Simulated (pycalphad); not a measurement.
**Effect of Cu content in Y-Cu**

All values are pycalphad results on the COST 507 light-alloy database (1999) (1 atm), not direct measurements. These are 1990s assessments: newer ones move some temperatures and phases. Phase fractions are per mole of atoms.

**Question.** One of these alloys has its liquidus at 918 °C, its solidus at 797 °C, and holds CUY 0.88, hcp 0.12 at 577 °C. Which?
A. Y-7.32Cu (at.%)
B. Y-58.56Cu (at.%)
C. Y-3.66Cu (at.%)
D. Y-14.64Cu (at.%)
E. Y-43.92Cu (at.%)

**Answer.** E, Y-43.92Cu (at.%). The others: Y-3.66Cu (at.%), liquidus 1460, solidus 797; Y-7.32Cu (at.%), liquidus 1422, solidus 797; Y-14.64Cu (at.%), liquidus 1354, solidus 797; Y-58.56Cu (at.%), liquidus 876, solidus 840

Database names, with the compositions (at.%) that they take in these runs: CUY: Y 50 Cu 50.
